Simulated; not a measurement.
# GeH2 (model cell, started as CdI2 type): a soft mode frozen in, part 2 of 2

Which phase does GeH2 (model cell, started as CdI2 type) fall into along its unstable mode, and how much energy does it gain?

DFT PBEsol, scalar-relativistic, plane waves, PAW.

So far, highest frequency on the path or at a solved wavevector (cm⁻¹): step 2 (response at finite wavevector) 937. Also lowest frequency on the path (cm⁻¹): step 2 -731.

The structure was built from a prototype and need not be the compound's stable phase.

## (4) The mode frozen in, largest atomic shift 0.45 Å

The atoms are moved along the unstable eigenvector, the largest shift by 0.45 Å, with the cell fixed.

File input.yaml:

```yaml
crystal:
  lattice:
    - [0.0, 0.0, -2.887496109]
    - [-1.0e-10, -5.6528931142, 0.0]
    - [-4.8955490418, -2.8264465571, 0.0]
  atoms:
    - { symbol: Ge, position: [-0.0008973759, -2.77e-08, 2.77e-08] }
    - { symbol: Ge, position: [0.0008973976, 0.6666666943, 0.666666639] }
    - { symbol: Ge, position: [-2.17e-08, 0.3333333333, 0.3333333333] }
    - { symbol: H, position: [0.777872695, 0.2414137723, 0.7126261121] }
    - { symbol: H, position: [0.7778718205, 0.0459627798, 0.2414137724] }
    - { symbol: H, position: [0.7778722578, 0.7126301167, 1.0459567811] }
    - { symbol: H, position: [0.2221281795, 0.6207072212, 0.4252528944] }
    - { symbol: H, position: [0.222127305, 0.4252528943, -0.0459627798] }
    - { symbol: H, position: [0.2221277422, 0.9540432189, 0.6207032166] }
kpoints:
  mp_grid: { grid: [10, 6, 6] }
hamiltonian:
  xc: pbesol
scf:
  occupations: { method: methfessel_paxton, width: 0.15 }
output:
  forces: true
  stress: true
  eigenvalues: true
```

Launch:

```bash
$ dft run input.yaml --threads 4 --pin off --max-ram 7168MiB --backend cpu --events-out ev --progress --plain --runs-dir out
```

Numbers of over 12 decimals in the logs are rounded to 6 here.

The log of the run:

```text
[...]
k-point 0: bands = [... 20 lower, 1.3795, 1.3795, 9.1584, 11.3297, 11.3297, 12.6618, 14.4140, 14.4140, ... 5 higher]
  k-point 1: bands = [... 20 lower, 2.3298, 2.8738, 9.0792, 9.5576, 10.7955, 13.1599, 14.2802, 14.5625, ... 5 higher]
  k-point 2: bands = [... 20 lower, 3.4868, 4.6775, 7.4455, 8.6044, 10.0830, 12.6233, 13.0118, 14.4517, ... 5 higher]
  k-point 71: bands = [... 20 lower, 2.8902, 5.3136, 5.3136, 5.8447, 7.9443, 9.6409, 9.6409, 12.0552, ... 5 higher]
[key lines of the parts left out:]
SCF converged after 7 iterations
Free energy (F): -12850.245813 eV
Fermi energy:    8.359975 eV
P = ⅓ Tr σ = 7.9280 GPa (79.280 kbar)
```

It took 2.1 s on 4 threads of Arm Neoverse V2, shared host; peak memory 0.45 GiB.

Numbers from this step:

```yaml
pressure: 7.928 GPa
energy_from_the_undistorted_cell: -41.10 meV/atom
```

The energy, extrapolated to zero smearing, is -41.10 meV/atom against the undistorted cell.

The run ends at a pressure of 7.93 GPa, with forces up to 0.19 eV/Å.

## (5) Energy along the mode, all amplitudes (two of the runs are shown above)

An imaginary frequency means negative curvature, so the energy should fall and then rise again as anharmonic terms take over.

This step gave:

- depth at the lowest point sampled: 41.10 meV/atom
- largest atomic shift at that point: 0.45 Å

Energy from the parent against largest atomic shift:

```tsv
largest atomic shift (Å)	energy from the parent (meV/atom)
0.000	0
0.040	-1.03
0.080	-3.79
0.140	-9.99
0.220	-19.7
0.320	-32.3
0.450	-41.1
0.600	-11.9
```

Displacement at unit largest shift by atom:

```tsv
atom	x (Å)	y (Å)	z (Å)	size
Ge1	0.00	0.00	0.01	0.01
Ge2	0.00	0.00	-0.01	0.01
Ge3	0.00	0.00	0.00	0.00
H4	-0.50	0.87	0.00	1.00
H5	1.00	0.00	0.00	1.00
H6	-0.50	-0.87	0.00	1.00
H7	-1.00	0.00	0.00	1.00
H8	0.50	-0.87	0.00	1.00
H9	0.50	0.87	0.00	1.00
```

The lowest of the steps tried is at 0.45 Å, 41.1 meV/atom below the parent; the bottom of the well need not coincide with a step.

## (6) Relaxation from the frozen mode

Starting from the lowest point found, all atoms and the cell are let go, so that strain and other modes of the same symmetry can join in.

Edit input.yaml of step 4 so:

```diff
@@ -25 +25,6 @@
   eigenvalues: true
+relax:
+  adjacent_minimum: "off"
+  f_tol: 0.002
+  max_steps: 120
+  cell: { stress_tol: 0.03 }
```

The log of the run:

```text
[...]
Crystal: 9 atoms, lattice volume = 79.909 Å³
Basis set: ecut = 420 eV, 1569 PW (Γ), exchange–correlation on 40×80×80 points (8 copies of the dense FFT grid, shifted against one another)
Bands: 33, of which v1, the nominal top of the filled ones, is band 24 counted from 1 (23 counted from 0)
Symmetry: 6 space group operations
[...]
k-points: 72 of 360
[...]
SCF iter   1: F=—  HF=-12850.275373 eV  |F-HF|=—  |Δ(HF+E_count)|=         —  Δρ=1.03e-2  dr2=7.49e-2  ethr=1.77e-3  ⟨swp⟩=5.8  Hψ=9725  notcnv=0  defer=10
[...]
SCF iter   7: F=-12850.245813 eV  HF=-12850.245813 eV  |F-HF|=2.20e-8  |Δ(HF+E_count)|=   2.31e-7  S|Δr|=    0.00e0  Δρ=8.22e-6  dr2=5.57e-8  ethr=2.08e-10  ⟨swp⟩=6.4  Hψ=10695  notcnv=0
SCF 1 converged in 7 iterations: F = -12850.245813 eV  dr2 = 5.57e-8
[...]
relax step   1: F+E_penalty+E_count = -12850.24581287 eV  Δ(F+E_penalty+E_count) = +0.000e0 eV  max|allowed force component| = 1.933e-1 eV/Å  Δτ_max = 0.0000 Å  P = +7.928 GPa  Ω = 79.909 Å³  (7 SCF iters, dr2 threshold 1.00e-7 eV, accepted)
Crystal: 9 atoms, lattice volume = 88.859 Å³
Basis set: ecut = 420 eV, 1713 PW (Γ), exchange–correlation on 40×80×80 points (8 copies of the dense FFT grid, shifted against one another)
[...]
SCF iter   7: F=-12850.589580 eV  HF=-12850.589580 eV  |F-HF|=2.37e-8  |Δ(HF+E_count)|=   3.56e-8  S|Δr|=    0.00e0  Δρ=4.45e-6  dr2=1.86e-8  ethr=1.87e-9  ⟨swp⟩=5.2  Hψ=9043  notcnv=0
SCF 2 converged in 7 iterations: F = -12850.589580 eV  dr2 = 1.86e-8
relax step   2: F+E_penalty+E_count = -12850.58958029 eV  Δ(F+E_penalty+E_count) = -3.438e-1 eV  max|allowed force component| = 1.975e-1 eV/Å  Δτ_max = 0.0663 Å  P = +0.425 GPa  Ω = 88.859 Å³  energy of the carried Pulay correction = -7.758e-3 eV  (7 SCF iters, dr2 threshold 9.00e-7 eV, accepted)
Crystal: 9 atoms, lattice volume = 92.866 Å³
Basis set: ecut = 420 eV, 1803 PW (Γ), exchange–correlation on 40×80×80 points (8 copies of the dense FFT grid, shifted against one another)
[...]
SCF iter   7: F=-12850.701424 eV  HF=-12850.701424 eV  |F-HF|=2.64e-8  |Δ(HF+E_count)|=   8.93e-7  S|Δr|=    0.00e0  Δρ=8.70e-6  dr2=8.21e-8  ethr=1.87e-9  ⟨swp⟩=5.3  Hψ=9065  notcnv=0
SCF 3 converged in 7 iterations: F = -12850.701424 eV  dr2 = 8.21e-8
relax step   3: F+E_penalty+E_count = -12850.70142396 eV  Δ(F+E_penalty+E_count) = -1.118e-1 eV  max|allowed force component| = 3.147e-1 eV/Å  Δτ_max = 0.1348 Å  P = -1.311 GPa  Ω = 92.866 Å³  energy of the carried Pulay correction = -1.097e-2 eV  (7 SCF iters, dr2 threshold 9.00e-7 eV, accepted)
[... from here on, the SCF cycles and remarks between the steps are left out ...]
relax step   4: F+E_penalty+E_count = -12850.75822680 eV  Δ(F+E_penalty+E_count) = -5.680e-2 eV  max|allowed force component| = 3.248e-1 eV/Å  Δτ_max = 0.0945 Å  P = -1.645 GPa  Ω = 93.981 Å³  energy of the carried Pulay correction = -1.184e-2 eV  (6 SCF iters, dr2 threshold 9.00e-7 eV, accepted)
relax step   5: F+E_penalty+E_count = -12850.92011390 eV  Δ(F+E_penalty+E_count) = -1.619e-1 eV  max|allowed force component| = 4.723e-1 eV/Å  Δτ_max = 0.1948 Å  P = -2.973 GPa  Ω = 95.225 Å³  energy of the carried Pulay correction = -1.279e-2 eV  (7 SCF iters, dr2 threshold 9.00e-7 eV, accepted)
relax step   6: F+E_penalty+E_count = -12851.01075188 eV  Δ(F+E_penalty+E_count) = -9.064e-2 eV  max|allowed force component| = 5.846e-1 eV/Å  Δτ_max = 0.1877 Å  P = -4.595 GPa  Ω = 94.307 Å³  energy of the carried Pulay correction = -1.209e-2 eV  (6 SCF iters, dr2 threshold 9.00e-7 eV, accepted)
relax step   7: F+E_penalty+E_count = -12851.07632170 eV  Δ(F+E_penalty+E_count) = -6.557e-2 eV  max|allowed force component| = 4.474e-1 eV/Å  Δτ_max = 0.1714 Å  P = +4.594 GPa  Ω = 85.391 Å³  energy of the carried Pulay correction = -4.851e-3 eV  (7 SCF iters, dr2 threshold 9.00e-7 eV, accepted)
relax step   8: F+E_penalty+E_count = -12851.22420787 eV  Δ(F+E_penalty+E_count) = -1.479e-1 eV  max|allowed force component| = 2.472e-1 eV/Å  Δτ_max = 0.0773 Å  P = +0.750 GPa  Ω = 90.408 Å³  energy of the carried Pulay correction = -9.017e-3 eV  (6 SCF iters, dr2 threshold 9.00e-7 eV, accepted)
relax step   9: F+E_penalty+E_count = -12851.13192760 eV  Δ(F+E_penalty+E_count) = +9.228e-2 eV  max|allowed force component| = 3.894e-1 eV/Å  Δτ_max = 0.0663 Å  P = -5.323 GPa  Ω = 98.250 Å³  energy of the carried Pulay correction = -1.506e-2 eV  (6 SCF iters, dr2 threshold 9.00e-7 eV, rejected (line search))
relax step  10: F+E_penalty+E_count = -12851.28434050 eV  Δ(F+E_penalty+E_count) = -6.013e-2 eV  max|allowed force component| = 1.826e-1 eV/Å  Δτ_max = 0.0949 Å  P = -0.592 GPa  Ω = 91.812 Å³  energy of the carried Pulay correction = -1.014e-2 eV  (11 SCF iters, accepted)
relax step  11: F+E_penalty+E_count = -12851.31450759 eV  Δ(F+E_penalty+E_count) = -3.017e-2 eV  max|allowed force component| = 7.527e-2 eV/Å  Δτ_max = 0.1000 Å  P = -0.213 GPa  Ω = 91.625 Å³  energy of the carried Pulay correction = -9.992e-3 eV  (6 SCF iters, dr2 threshold 9.00e-7 eV, accepted)
relax step  12: F+E_penalty+E_count = -12851.32072319 eV  Δ(F+E_penalty+E_count) = -6.216e-3 eV  max|allowed force component| = 2.565e-3 eV/Å  Δτ_max = 0.0731 Å  P = -0.004 GPa  Ω = 91.476 Å³  energy of the carried Pulay correction = -9.873e-3 eV  (6 SCF iters, dr2 threshold 3.54e-7 eV, accepted)
relax step  13: F+E_penalty+E_count = -12851.32078334 eV  Δ(F+E_penalty+E_count) = -6.015e-5 eV  max|allowed force component| = 8.277e-4 eV/Å  Δτ_max = 0.0062 Å  P = +0.012 GPa  Ω = 91.466 Å³  energy of the carried Pulay correction = -9.865e-3 eV  (7 SCF iters, dr2 threshold 4.11e-10 eV, accepted)
relax step  14: F+E_penalty+E_count = -12851.32079190 eV  Δ(F+E_penalty+E_count) = -8.557e-6 eV  max|allowed force component| = 2.467e-4 eV/Å  Δτ_max = 0.0032 Å  P = -0.000 GPa  Ω = 91.463 Å³  energy of the carried Pulay correction = -9.863e-3 eV  (7 SCF iters, accepted)
relax step  15: F+E_penalty+E_count = -12851.36008798 eV  Δ(F+E_penalty+E_count) = -3.930e-2 eV  max|allowed force component| = 1.400e-3 eV/Å  Δτ_max = 0.0000 Å  P = +0.571 GPa  Ω = 91.463 Å³  stress off target by 8.32e-1 GPa  SCF on the basis re-selected at this cell (its energy is not comparable with the rows above)  (10 SCF iters)
relax step  16: F+E_penalty+E_count = -12851.36256932 eV  Δ(F+E_penalty+E_count) = -2.481e-3 eV  max|allowed force component| = 2.083e-2 eV/Å  Δτ_max = 0.0206 Å  P = +0.037 GPa  Ω = 92.577 Å³  energy of the carried Pulay correction = -9.076e-4 eV  (5 SCF iters, dr2 threshold 9.00e-7 eV, accepted)
relax step  17: F+E_penalty+E_count = -12851.36206208 eV  Δ(F+E_penalty+E_count) = +5.072e-4 eV  max|allowed force component| = 1.426e-2 eV/Å  Δτ_max = 0.0114 Å  P = -0.084 GPa  Ω = 93.416 Å³  energy of the carried Pulay correction = -1.638e-3 eV  (6 SCF iters, dr2 threshold 2.71e-8 eV, accepted)
relax step  18: F+E_penalty+E_count = -12851.36267209 eV  Δ(F+E_penalty+E_count) = -6.100e-4 eV  max|allowed force component| = 1.121e-3 eV/Å  Δτ_max = 0.0036 Å  P = +0.037 GPa  Ω = 93.010 Å³  energy of the carried Pulay correction = -1.274e-3 eV  (5 SCF iters, dr2 threshold 6.82e-8 eV, accepted)
relax step  19: F+E_penalty+E_count = -12851.36268654 eV  Δ(F+E_penalty+E_count) = -1.445e-5 eV  max|allowed force component| = 1.734e-4 eV/Å  Δτ_max = 0.0016 Å  P = +0.001 GPa  Ω = 93.027 Å³  energy of the carried Pulay correction = -1.292e-3 eV  (4 SCF iters, dr2 threshold 4.69e-8 eV, accepted)
[...]
SCF iter   7: F=-12851.363949 eV  HF=-12851.363949 eV  |F-HF|=5.46e-12  |Δ(HF+E_count)|=  2.55e-11  S|Δr|=    0.00e0  Δρ=5.58e-8  dr2=3.92e-12  ethr=1.00e-12  ⟨swp⟩=4.1  Hψ=6832  notcnv=0
SCF 20 converged in 7 iterations: F = -12851.363949 eV  dr2 = 3.92e-12
relax step  20: F+E_penalty+E_count = -12851.36394938 eV  Δ(F+E_penalty+E_count) = -1.263e-3 eV  max|allowed force component| = 1.442e-4 eV/Å  Δτ_max = 0.0000 Å  P = -0.007 GPa  Ω = 93.027 Å³  stress off target by 9.99e-3 GPa  SCF on the basis re-selected at this cell (its energy is not comparable with the rows above)  (7 SCF iters)
[...]
SCF converged after 7 iterations
[...]
Free energy (F): -12851.363949 eV
[...]
Internal energy: -12851.363457 eV  (E = F + TS)
E sigma→0 (E₀):  -12851.363826 eV
Entropy (-TS):   -0.000492 eV (-0.055 meV/atom)
Fermi energy:    6.377974 eV
Step filling:    the computed levels leave a gap of 0.0000 eV = 0.0 smearing widths at the electron count; against every level under it full and every level over it empty, smearing changes F+E_penalty+E_count by -1.392 meV and its σ→0 estimate by -1.269 meV
[...]
--- Forces (eV/Å), atoms counted from 1 ---
  atom   1  Ge    -0.00000000     0.00000000     0.00011172
  atom   2  Ge     0.00000000    -0.00000000    -0.00011172
  atom   3  Ge     0.00000000     0.00000000    -0.00000000
  atom   4  H      0.00014419    -0.00000466    -0.00008142
  atom   5  H     -0.00007613    -0.00012255    -0.00008142
  atom   6  H     -0.00006806     0.00012720    -0.00008142
  atom   7  H      0.00007613     0.00012255     0.00008142
  atom   8  H     -0.00014419     0.00000466     0.00008142
  atom   9  H      0.00006806    -0.00012720     0.00008142
  max |Σ_I F_I| component: 3.25e-19 eV/Å
--- Stress (GPa, compression-positive) ---
       -0.004827      -0.000000       0.000000
        0.000000      -0.004827       0.000000
        0.000000       0.000000      -0.009991
  P = ⅓ Tr σ = -0.0065 GPa (-0.065 kbar)
--- Band table (eV; the first three rows and the last of 72) ---
  k-point 0: bands = [... 20 lower, 0.3423, 0.3423, 7.0543, 7.0543, 7.9454, 9.6401, 10.0118, 10.0118, ... 5 higher]
  k-point 1: bands = [... 20 lower, 0.6595, 0.8724, 5.5764, 6.7241, 8.9984, 9.1634, 10.0836, 10.7421, ... 5 higher]
  k-point 2: bands = [... 20 lower, 1.2093, 1.7134, 4.1456, 6.0575, 7.9894, 9.5770, 10.3809, 11.6244, ... 5 higher]
  k-point 71: bands = [... 20 lower, 1.9565, 3.2097, 3.2097, 4.5279, 4.7865, 7.7069, 7.7069, 11.2570, ... 5 higher]
--- Relaxed structure (18 steps of the walk, 17 accepted, 2 SCFs on fresh bases) ---
  F+E_penalty+E_count = -12851.36394938 eV   max|allowed force component| = 1.442e-4 eV/Å   (the final SCF, on the basis selected at the relaxed cell)
  cell:  # Å, volume = 93.0267 Å³
    - [0, 0, -2.618251]
    - [-5.665409649223642e-11, -6.405202, 0]
    - [-5.547068, -3.202601, 0]
  atoms:
    - { symbol: Ge, position: [-0.185167, -5.315894797963079e-17, 2.6984342229765516e-17] }
    - { symbol: Ge, position: [0.185167, 0.666667, 0.666667] }
    - { symbol: Ge, position: [1.1340840490894975e-17, 0.333333, 0.333333] }
    - { symbol: H, position: [0.826709, 0.146279, 0.707438] }
    - { symbol: H, position: [0.826709, 0.146283, 0.146279] }
    - { symbol: H, position: [0.826709, 0.707438, 1.146283] }
    - { symbol: H, position: [0.173291, 0.520384, 0.520388] }
    - { symbol: H, position: [0.173291, 0.520388, -0.040772] }
    - { symbol: H, position: [0.173291, 0.959228, 0.520384] }
```

It took 47 s on 4 threads; peak memory 0.51 GiB.

Step by step:

```tsv
step	energy less that of the first step (eV)	largest force component (eV/Å)	pressure (GPa)	volume (Å³)
1	0.0000	0.1933	7.93	79.91
2	-0.3438	0.1975	0.42	88.86
3	-0.4556	0.3147	-1.31	92.87
4	-0.5124	0.3248	-1.64	93.98
5	-0.6743	0.4723	-2.97	95.22
6	-0.7649	0.5846	-4.59	94.31
7	-0.8305	0.4474	4.59	85.39
8	-0.9784	0.2472	0.75	90.41
9	-0.8861	0.3894	-5.32	98.25
10	-1.0385	0.1826	-0.59	91.81
11	-1.0687	0.0753	-0.21	91.62
12	-1.0749	0.0026	0.00	91.48
13	-1.0750	0.0008	0.01	91.47
14	-1.0750	0.0002	0.00	91.46
15*	-1.1143	0.0014	0.57	91.46
16	-1.1168	0.0208	0.04	92.58
17	-1.1162	0.0143	-0.08	93.42
18	-1.1169	0.0011	0.04	93.01
19	-1.1169	0.0002	0.00	93.03
20*	-1.1181	0.0001	-0.01	93.03
```

Relaxation steps marked * repeat the geometry before them on a plane-wave basis chosen anew for their cell, so energy and pressure can jump there. Relaxation step 9 was tried and not accepted.

The run keeps the 6 symmetry operations that it works with, so distortions that break them were not tested.

```tsv
cell as run	before	after	change
a (Å)	2.887	2.618	-9.3 %
b (Å)	5.653	6.405	+13.3 %
c (Å)	5.653	6.405	+13.3 %
volume (Å³/atom)	8.88	10.34	+16.4 %
```

The atoms that moved most (Å, as changes of fractional coordinates times the final cell):

```tsv
atom	dx	dy	dz	length
H8	-0.029	-0.626	0.128	0.640
H6	-0.557	-0.288	-0.128	0.640
H7	-0.528	0.338	0.128	0.640
H4	0.029	0.626	-0.128	0.640
H5	0.528	-0.338	-0.128	0.640
H9	0.556	0.288	0.128	0.640
Ge1	0.000	0.000	0.482	0.482
Ge2	0.000	0.000	-0.482	0.482
```

Final coordinates:

```xyz
9
Lattice="0.0000 0.0000 -2.6183 0.0000 -6.4052 0.0000 -5.5471 -3.2026 0.0000" Properties=species:S:1:pos:R:3 pbc="T T T"
Ge    0.0000    0.0000    0.4848
Ge   -3.6980   -6.4052   -0.4848
Ge   -1.8490   -3.2026    0.0000
H    -3.9242   -3.2026   -2.1645
H    -0.8114   -1.4054   -2.1645
H    -6.3585   -8.2024   -2.1645
H    -2.8866   -4.9998   -0.4537
H     0.2262   -3.2026   -0.4537
H    -2.8866   -7.8106   -0.4537
```

Numbers from this step:

```
pressure        : -0.006548 GPa
volume per atom : 10.34 Å³
```

The distorted start has space group P-3; the relaxation ends in P-3m1.

## (7) Summary of results

| Property | Result |
| --- | --- |
| unstable mode of the parent | q = (0.333, 0.333, 0), 731i cm⁻¹ |
| depth at the lowest point sampled | 41.1 meV/atom |
| largest atomic shift at that point | 0.45 Å |
| space group reached (within 0.01 Å) | P-3m1 |
| energy gained over the parent (first relaxation, on the mesh of the frozen mode) | 165 meV/atom |
| volume per atom, phase reached | 10.3 Å³ |

What this shows: Along this mode the structure falls into P-3m1, 165 meV/atom below the parent. At the parent's cell the well is 41.10 meV/atom deep on the steps tried, with its lowest point at a shift of 0.45 Å. Relaxing atoms and cell changes the gain by +124.36 meV/atom against the lowest step (energies at zero smearing). Most of the total comes from this relaxation. The end point has the space group of the parent. The modes of the phase reached were not computed on this path. Of the 4 patterns followed to their end from this parent, this one ends 30.0 meV/atom above the lowest, P4/mmm. Each path keeps the symmetry of its pattern, so a lower phase may lie along a pattern not tried. With no gap, or one that is small against the smearing, the frequencies hang on the k mesh and the smearing, most of all near Kohn anomalies. The volume moved by more than a tenth on the k mesh of the start, so the energy gain is rough. The starting cell was built on a prototype and not taken from a measurement, so the phase need not exist.

[Logs are printed without paths, hosts, clocks, repeated set-up lines and the standing remarks that a program may print on its own settings, such as how far it seeks lower states.]

[Hosts, paths, dates, database ids (printed as entryN), source tags and the programs' standing remarks are cut or masked in the printed files.]
